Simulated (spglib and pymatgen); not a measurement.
**SmAsPt: one structure**

```yaml
crystal:
  lattice:
    - [4.30017, 0.00000, 0.00000]
    - [-2.15008, 3.72406, 0.00000]
    - [0.00000, 0.00000, 15.77444]
  atoms:
    - { symbol: Sm, position: [0.00000, 0.00000, 0.00000] }
    - { symbol: Sm, position: [0.00000, 0.00000, 0.50000] }
    - { symbol: Sm, position: [0.00000, 0.00000, 0.75000] }
    - { symbol: Sm, position: [0.00000, 0.00000, 0.25000] }
    - { symbol: As, position: [0.66667, 0.33333, 0.38152] }
    - { symbol: As, position: [0.33333, 0.66667, 0.61848] }
    - { symbol: As, position: [0.33333, 0.66667, 0.88152] }
    - { symbol: As, position: [0.66667, 0.33333, 0.11848] }
    - { symbol: Pt, position: [0.66667, 0.33333, 0.86721] }
    - { symbol: Pt, position: [0.33333, 0.66667, 0.13279] }
    - { symbol: Pt, position: [0.33333, 0.66667, 0.36721] }
    - { symbol: Pt, position: [0.66667, 0.33333, 0.63279] }
```

### Question
Compute the reciprocal basis b1, b2, b3 (a_i·b_j = 2π δ_ij).

### Answer
rows in 1/Å:
```
1.4611  0.8436  0.0000
0.0000  1.6872  0.0000
0.0000  0.0000  0.3983
```

Zone volume 0.9819 Å⁻³.

### Question
How many irreducible k-points remain of a Γ-centred 12×12×2 mesh, with time reversal?

### Answer
38 of 288.

### Question
Give a standard band path and its points in this reciprocal basis.

### Answer
Several could match; the one computed here: the path of Hinuma et al. (seekpath, lattice type hP2): Γ–M, M–K, K–Γ, Γ–A, A–L, L–H, H–A, L–M, H–K.

```csv
point,k1,k2,k3
Γ,0.0000,0.0000,0.0000
M,0.5000,0.0000,0.0000
K,0.3333,0.3333,0.0000
A,0.0000,0.0000,0.5000
L,0.5000,0.0000,0.5000
H,0.3333,0.3333,0.5000
```

The structure is the DFT-relaxed one (GGA, GGA+U or r2SCAN) of Materials Project entry mp-1103143. Worked out with spglib and pymatgen to 0.01 Å.
